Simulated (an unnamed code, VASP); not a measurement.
# Ta7TiN8 (random alloy of the rock-salt TiN-TaN line, x = 0.875) in two plane-wave programs, part 2 of 2

One calculation is typed for both programs; each brings its own data sets. How far apart do they land? Of the first pair: The structure shown is the start of the unnamed-code relaxation below; VASP solves that cell, so the two are compared at the walk's first step.

VASP 6.6.1 and the unnamed code.

So far: The starting structure; the unnamed code: relaxation, PBE.

### 3. VASP: single point, PBE, start cell, pair 1

Level of this step: PBE, no spin polarisation; plane waves and PAW (Ta_pv, N, Ti_sv) (VASP).

The same cell, functional, mesh and smearing now go to VASP, with its own data sets.

Lines of VASP's logs that name or quote its potential files are left out.

Contents of INCAR:

```
SYSTEM = Ta7TiN8
PREC = Accurate
ENCUT = 520
EDIFF = 1E-06
NELM = 120
ISMEAR = -1
SIGMA = 0.1
LREAL = Auto
ALGO = Normal
GGA = PE
NBANDS = 304
LASPH = .TRUE.
LORBIT = 11
LWAVE = .FALSE.
LCHARG = .FALSE.
ISIF = 2
GGA_COMPAT = .FALSE.
KPAR = 8
```

Contents of POSCAR:

```
Ta7TiN8
1.0
    8.7975000000      0.0000000000      0.0000000000
    0.0000000000      8.7975000000      0.0000000000
    0.0000000000      0.0000000000      8.7975000000
Ta N Ti
28 32 4
Direct
    0.0036942313      0.9986132424      0.9987951122
    0.2501051435      0.2513213981      0.9974992896
    0.0020460358      0.9984541063      0.4997215118
    0.9984313725      0.2491048593      0.7484398977
    0.2474566638      0.0005342427      0.7537709577
    0.2482978119      0.2538448423      0.5001193521
    0.0002728048      0.5014038079      0.0006820119
    0.9995339585      0.7513270816      0.2519124751
    0.2482750781      0.5028473998      0.2511736289
    0.2525717533      0.7534640523      0.0049673203
    0.0003637397      0.5019948849      0.5007217960
    0.0005228758      0.7517249219      0.7494856493
    0.2504461495      0.5002671213      0.7484853652
    0.2527308895      0.7504177323      0.4991531685
    0.5009150327      0.2513554987      0.2475134982
    0.7493947144      0.0000682012      0.2468769537
    0.7508042057      0.2470247229      0.9999090651
    0.5036999147      0.2507644217      0.7472691105
    0.7472009093      0.0012503552      0.7518044899
    0.7518158568      0.2501051435      0.4995851094
    0.5011992043      0.5003125888      0.0001818698
    0.4992895709      0.7444614947      0.2523557829
    0.7496902529      0.4997328787      0.2500369423
    0.7505655016      0.7493265132      0.0011253197
    0.5049843706      0.4956862745      0.4985279909
    0.5000966184      0.7494856493      0.7530321114
    0.7471099744      0.5007104291      0.7511452117
    0.7512816141      0.7505541347      0.5006422279
    0.2475589656      0.0019664677      0.9947712418
    0.2494344984      0.2533219665      0.2453196931
    0.9974992896      0.9996135266      0.2480022734
    0.0026030122      0.2520488775      0.0011366866
    0.2478658710      0.9993861893      0.5012105712
    0.2480818414      0.2484683149      0.7499744246
    0.0016936630      0.9995566922      0.7479852231
    0.9985450412      0.2504347826      0.5047684001
    0.2491957943      0.4974026712      0.9992156863
    0.2521170787      0.7506450696      0.2520147769
    0.9993179881      0.5011082694      0.2498323387
    0.9968286445      0.7467235010      0.9988519466
    0.2453992612      0.4993009378      0.5018812163
    0.2495368002      0.7504177323      0.7509292413
    0.0008638818      0.5002784882      0.7525660699
    0.9985450412      0.7509633419      0.5001761864
    0.7515885195      0.9989769821      0.0027848821
    0.7503949986      0.2516851378      0.2478317704
    0.5007217960      0.0019210003      0.2480477408
    0.4963341858      0.2525490196      0.0009320830
    0.7544643365      0.9957828929      0.5028132992
    0.7519636260      0.2495936346      0.7486331344
    0.4985848252      0.0011821540      0.7474055129
    0.4997669793      0.2519806763      0.5017107133
    0.7514066496      0.5005285592      0.0015458937
    0.7549644785      0.7509974425      0.2497755044
    0.4974481387      0.4988235294      0.2477294686
    0.4995964763      0.7522364308      0.0004887752
    0.7520545610      0.5057459506      0.4994259733
    0.7493492469      0.7515544189      0.7492696789
    0.5029383348      0.4997556124      0.7485990338
    0.4998351804      0.7526456380      0.5008354646
    0.0039670361      0.2482750781      0.2507303211
    0.2492753623      0.9991247513      0.2525831202
    0.4992213697      0.0001023018      0.9985905087
    0.4999374822      0.9982381358      0.5029042342
```

Contents of KPOINTS:

```
Automatic mesh
0
Gamma
2 2 2
0 0 0
```

Potentials, in the order of the species: Ta_pv, N and Ti_sv (PBE family, release 64).

Command:

```
> mpirun -np 8 vasp_std
```

Numbers of over 12 decimals in the logs are rounded to 6 here.

The log of the run:

```text
[banner, memory and clock lines left out]
running    8 mpi-ranks, on    1 nodes
[...]
|                                                                             |
|           W    W    AA    RRRRR   N    N  II  N    N   GGGG   !!!           |
|           W    W   A  A   R    R  NN   N  II  NN   N  G    G  !!!           |
|           W    W  A    A  R    R  N N  N  II  N N  N  G       !!!           |
|           W WW W  AAAAAA  RRRRR   N  N N  II  N  N N  G  GGG   !            |
|           WW  WW  A    A  R   R   N   NN  II  N   NN  G    G                |
|           W    W  A    A  R    R  N    N  II  N    N   GGGG   !!!           |
|                                                                             |
|     For optimal performance we recommend to set                             |
|       NCORE = 2 up to number-of-cores-per-socket                            |
|     NCORE specifies how many cores store one orbital (NPAR=cpu/NCORE).      |
|     This setting can greatly improve the performance of VASP for DFT.       |
|     The default, NCORE=1 might be grossly inefficient on modern             |
|     multi-core architectures or massively parallel machines. Do your        |
|     Unfortunately you need to use the default for GW and RPA                |
|     calculations (for HF NCORE is supported but not extensively tested      |
|     yet).                                                                   |
|                                                                             |

 LDA part: xc-table for (Slater+PW92), standard interpolation
 POSCAR, INCAR and KPOINTS ok, starting setup
[...]
entering main loop
       N       E                     dE             d eps       ncg     rms          rms(c)
DAV:   1     0.635431158190E+04    0.63543E+04   -0.27039E+05  4872   0.187E+03
DAV:   2     0.980196142312E+02   -0.62563E+04   -0.60321E+04  4864   0.576E+02
DAV:   3    -0.727937410294E+03   -0.82596E+03   -0.79548E+03  5928   0.181E+02
DAV:   4    -0.788305516244E+03   -0.60368E+02   -0.57798E+02  6232   0.461E+01
[...]
DAV:  22    -0.688921107964E+03   -0.72662E-05   -0.58965E-05  6480   0.225E-02    0.221E-02
DAV:  23    -0.688921102433E+03    0.55309E-05   -0.33651E-05  6048   0.149E-02    0.683E-03
DAV:  24    -0.688921102437E+03   -0.34343E-08   -0.45778E-06  4576   0.619E-03
   1 F= -.68892110E+03 E0= -.68829030E+03  d E =-.126160E+01
```

From OUTCAR (step 3):

```text
  Total       10.5405418      8.7109409      9.9574135      0.2036162      0.1570667     -0.0724248
  in kB       24.8025134     20.4973550     23.4303783      0.4791208      0.3695871     -0.1704198
  external PRESSURE =      22.9100822 kB  Pullay stress =       0.0000000 kB

 POSITION                                       TOTAL-FORCE (eV/Angst)
 -----------------------------------------------------------------------------------
      0.03250      8.78530      8.78690        -0.256734      0.344855      0.234422
      2.20030      2.21100      8.77550        -0.196517     -0.576160      0.245202
      0.01800      8.78390      4.39630         0.147756      0.302506     -0.574898
      8.78370      2.19150      6.58440         0.246266      0.002843      0.593400
      2.17700      0.00470      6.63130         0.442526     -0.074108     -0.595989
      2.18440      2.23320      4.39980        -0.017011     -0.680750     -0.403573
      0.00240      4.41110      0.00600         0.108938     -0.312397      0.096941
      8.79340      6.60980      2.21620         0.615279      0.053825     -0.153211
      2.18420      4.42380      2.20970        -0.255458     -0.218804      0.049907
      2.22200      6.62860      0.04370        -0.199207     -0.021191     -0.216467
      0.00320      4.41630      4.40510        -0.009744     -0.282683     -0.166338
      0.00460      6.61330      6.59360         0.045178     -0.167373      0.082846
      2.20330      4.40110      6.58480         0.021662     -0.122795      0.201016
      2.22340      6.60180      4.39130        -0.207622      0.227672     -0.147980
[...]
-----------------------------------------------------------------------------------
    total drift:                                0.004457     -0.016836      0.008881

  FREE ENERGIE OF THE ION-ELECTRON SYSTEM (eV)
  ---------------------------------------------------
  free  energy   TOTEN  =      -688.9211024368 eV

  energy  without entropy=     -687.6595013210  energy(sigma->0) =     -688.29030188

[... 1 further part left out ...]
```

The run ends at a pressure of 2.29 GPa, with forces up to 1.5 eV/Å.

### 4. Differences

Known differences besides the potentials themselves: the data sets hold 572 valence electrons in the unnamed code (on its default PAW (the set named soft_2) files) and 516 in VASP; the cutoff is 420 eV in the unnamed code and 520 eV in VASP (PREC = Accurate, projectors in real space). Total energies have different zeros and are not compared.

Forces on 8 of the 64 atoms, those with the largest forces and the largest differences (eV/Å; atoms numbered as in POSCAR):

```csv
atom,"unnamed code x, y, z","VASP x, y, z"
Ta22,"0.261, 0.853, -0.215","0.258, 0.868, -0.215"
N29,"0.931, -0.106, 1.187","0.943, -0.108, 1.203"
N31,"0.534, 0.419, 0.111","0.545, 0.430, 0.112"
N33,"0.908, 0.217, -0.439","0.922, 0.220, -0.449"
N36,"0.104, -0.108, -0.911","0.106, -0.108, -0.925"
N41,"0.827, 0.266, -0.295","0.832, 0.268, -0.294"
N49,"-0.798, 0.722, -0.183","-0.809, 0.727, -0.184"
N52,"-0.106, -0.828, -0.371","-0.106, -0.839, -0.375"
```

The forces differ by 5.0 meV/Å r.m.s., which is 1.5 % of the r.m.s. force of 0.341 eV/Å (both taken over all components).

### 5. The unnamed code: relaxation, PBE

This run makes the geometry at which the two programs are then compared. The cell compared in this pair holds 683.84 Å³, against 680.89 Å³ for the pair before.

The structure compared here is the end of the unnamed-code relaxation.

This is the run of step 2 again, met here at its other cell.

### 6. VASP: single point, PBE, relaxed cell, pair 2

The same cell, functional, mesh and smearing now go to VASP, with its own data sets.

INCAR: that of step 3 with these lines changed.

```diff
@@ -2,3 +2,3 @@
 PREC = Accurate
-ENCUT = 520
+ENCUT = 600
 EDIFF = 1E-06
```

Contents of POSCAR:

```
Ta7TiN8
1.0
    9.1122940000      0.0602550000      0.0005520000
    0.0602550000      8.6658050000     -0.0000900000
    0.0005520000     -0.0000900000      8.6604590000
Ta N Ti
28 32 4
Direct
    0.0155100000      0.9988700000      0.0008800000
    0.2359500000      0.2502600000      0.0008000000
    0.0155200000      0.9988900000      0.4992900000
    0.0167000000      0.2469000000      0.7500800000
    0.2387300000      0.0039500000      0.7501200000
    0.2359700000      0.2502700000      0.4994400000
    0.0159700000      0.4963200000      0.0014100000
    0.0174000000      0.7456200000      0.2500400000
    0.2342800000      0.5036800000      0.2501400000
    0.2367800000      0.7554700000      0.0014800000
    0.0159500000      0.4963200000      0.4987100000
    0.0163400000      0.7469000000      0.7500400000
    0.2351800000      0.5032300000      0.7501200000
    0.2367500000      0.7554700000      0.4988000000
    0.5114300000      0.2445900000      0.2501000000
    0.7358400000      0.0026500000      0.2501000000
    0.7346900000      0.2537400000      0.0005400000
    0.5149800000      0.2456800000      0.7501100000
    0.7315800000      0.0033100000      0.7500900000
    0.7346900000      0.2537300000      0.4996700000
    0.5154800000      0.4983900000      0.0002500000
    0.5133700000      0.7527300000      0.2500800000
    0.7358200000      0.5014400000      0.2501300000
    0.7325800000      0.7512400000      0.0003300000
    0.5154800000      0.4984200000      0.4999100000
    0.5147500000      0.7501000000      0.7500400000
    0.7349100000      0.5025600000      0.7501300000
    0.7326000000      0.7512500000      0.4999100000
    0.2618200000      0.0032300000      0.0034700000
    0.2580500000      0.2500700000      0.2501100000
    0.9944600000      0.0003500000      0.2500900000
    0.9840800000      0.2473500000      0.0032400000
    0.2618100000      0.0032400000      0.4967300000
    0.2715700000      0.2537100000      0.7501200000
    0.9806700000      0.9973900000      0.7500700000
    0.9840800000      0.2473700000      0.4969200000
    0.2708900000      0.5025800000      0.0004400000
    0.2692000000      0.7554900000      0.2501400000
    0.9808500000      0.4945700000      0.2500700000
    0.9825500000      0.7481400000      0.0003700000
    0.2708900000      0.5025900000      0.4998300000
    0.2696500000      0.7530600000      0.7501400000
    0.9798200000      0.4972600000      0.7500800000
    0.9824900000      0.7481600000      0.4997300000
    0.7598600000      0.0019500000      0.0001000000
    0.7600300000      0.2515600000      0.2501000000
    0.4920600000      0.9985500000      0.2500800000
    0.4837800000      0.2455500000      0.0001900000
    0.7598500000      0.0019600000      0.5000800000
    0.7704400000      0.2519000000      0.7501000000
    0.4835300000      0.9980800000      0.7500900000
    0.4837800000      0.2455700000      0.5000200000
    0.7722900000      0.5025200000      0.9999300000
    0.7699400000      0.7525100000      0.2501100000
    0.4801600000      0.4983400000      0.2500800000
    0.4832700000      0.7513100000      0.9998000000
    0.7722800000      0.5025100000      0.5003100000
    0.7689400000      0.7528800000      0.7501200000
    0.4798200000      0.4984900000      0.7500800000
    0.4832200000      0.7513200000      0.5003400000
    0.0171100000      0.2494500000      0.2500900000
    0.2382400000      0.0021900000      0.2500800000
    0.5125100000      0.9981200000      0.0007400000
    0.5124800000      0.9981200000      0.4994300000
```

KPOINTS is that of step 3.

Command:

```
> mpirun -np 8 vasp_std
```

The log of the run:

```text
[banner, memory and clock lines left out]
running    8 mpi-ranks, on    1 nodes
[...]
[... a notice as in an earlier step ...]

 LDA part: xc-table for (Slater+PW92), standard interpolation
 POSCAR, INCAR and KPOINTS ok, starting setup
[...]
entering main loop
       N       E                     dE             d eps       ncg     rms          rms(c)
DAV:   1     0.672480744754E+04    0.67248E+04   -0.29359E+05  4864   0.207E+03
DAV:   2     0.170308217905E+03   -0.65545E+04   -0.63250E+04  4864   0.618E+02
DAV:   3    -0.725665089532E+03   -0.89597E+03   -0.85993E+03  5968   0.196E+02
DAV:   4    -0.791351857326E+03   -0.65687E+02   -0.63696E+02  6264   0.498E+01
[...]
DAV:  21    -0.693907034267E+03   -0.40592E-05   -0.40755E-05  5272   0.172E-02    0.194E-02
DAV:  22    -0.693907029095E+03    0.51719E-05   -0.21295E-05  6464   0.126E-02    0.500E-03
DAV:  23    -0.693907029163E+03   -0.67746E-07   -0.23531E-06  4160   0.417E-03
   1 F= -.69390703E+03 E0= -.69351280E+03  d E =-.788455E+00
```

From OUTCAR (step 6):

```text
  Total        2.3637720      2.6540885      2.6098897      0.1067226      0.0046492     -0.0032709
  in kB        5.5380718      6.2182533      6.1147001      0.2500400      0.0108926     -0.0076633
  external PRESSURE =       5.9570084 kB  Pullay stress =       0.0000000 kB

 POSITION                                       TOTAL-FORCE (eV/Angst)
 -----------------------------------------------------------------------------------
      0.20152      8.65695      0.00754         0.006538     -0.000311      0.002113
      2.16513      2.18292      0.00704        -0.008957      0.002489      0.001946
      0.20189      8.65708      4.32400         0.006226     -0.001572     -0.004118
      0.16747      2.14053      6.49602         0.009201     -0.001140     -0.000610
      2.17603      0.04855      6.49651        -0.006515      0.000458     -0.001437
      2.16558      2.18296      4.32549        -0.010386      0.002027     -0.002313
      0.17543      4.30197      0.01218         0.010153     -0.002932      0.000934
      0.20362      6.46242      2.16540         0.007876      0.000571      0.002012
      2.16532      4.37889      2.16641        -0.009294     -0.000455      0.000547
      2.20313      6.56102      0.01288        -0.010141      0.000053     -0.000679
      0.17552      4.30193      4.31902         0.011032     -0.001492      0.001144
      0.19431      6.47341      6.49563         0.006633     -0.002681      0.000933
      2.17377      4.37500      6.49647        -0.011122      0.000100      0.001428
      2.20313      6.56098      4.31990        -0.009248      0.000933     -0.000760
[...]
-----------------------------------------------------------------------------------
    total drift:                                0.009256     -0.005895     -0.000318

  FREE ENERGIE OF THE ION-ELECTRON SYSTEM (eV)
  ---------------------------------------------------
  free  energy   TOTEN  =      -693.9070291626 eV

  energy  without entropy=     -693.1185738381  energy(sigma->0) =     -693.51280150

[... 1 further part left out ...]
```

The run ends at a pressure of 0.60 GPa, with forces up to 0.018 eV/Å.

### 7. Comparison

What differs besides the data sets and the points named for the pairs above, as far as they apply: the data sets hold 572 valence electrons in the unnamed code (on its default PAW (the set named soft_2) files) and 516 in VASP; the cutoff is 420 eV in the unnamed code and 600 eV in VASP (PREC = Accurate, projectors in real space). Total energies have different zeros and are not compared.

Both answers:

```csv
quantity,unnamed code,VASP,difference
pressure (GPa),0.00,0.60,-0.60
```

The largest component of a force difference here is 16 meV/Å.

### 8. Summary of results

| Quantity | Value |
| --- | --- |
| r.m.s. force difference (single point, PBE, start cell, pair 1) | 1.5 % of the r.m.s. force |
| difference in pressure (single point, PBE, relaxed cell, pair 2) | -0.60 GPa |

**Reading.** The difference in pressure is -0.60 GPa (single point, PBE, relaxed cell, pair 2), within the 1 GPa picked in this series as the mark of a large difference. The data sets hold unlike numbers of valence electrons (572 in the unnamed code and 516 in VASP), so part of the differences may come from the potentials. Such differences can come from data sets, numerical settings and the points named under the comparisons, not from the functional's error against experiment.

[Lines on the potential files, build, host, timing and source positions are cut from VASP's logs without a mark.]

[Logs are printed without paths, hosts, clocks, repeated set-up lines and the standing remarks that a program may print on its own settings, such as how far it seeks lower states.]

[Hosts, paths, dates, database ids (printed as entryN), source tags and the programs' standing remarks are cut or masked in the printed files.]

[VASP runs that did not converge can be left out without a line of their own.]
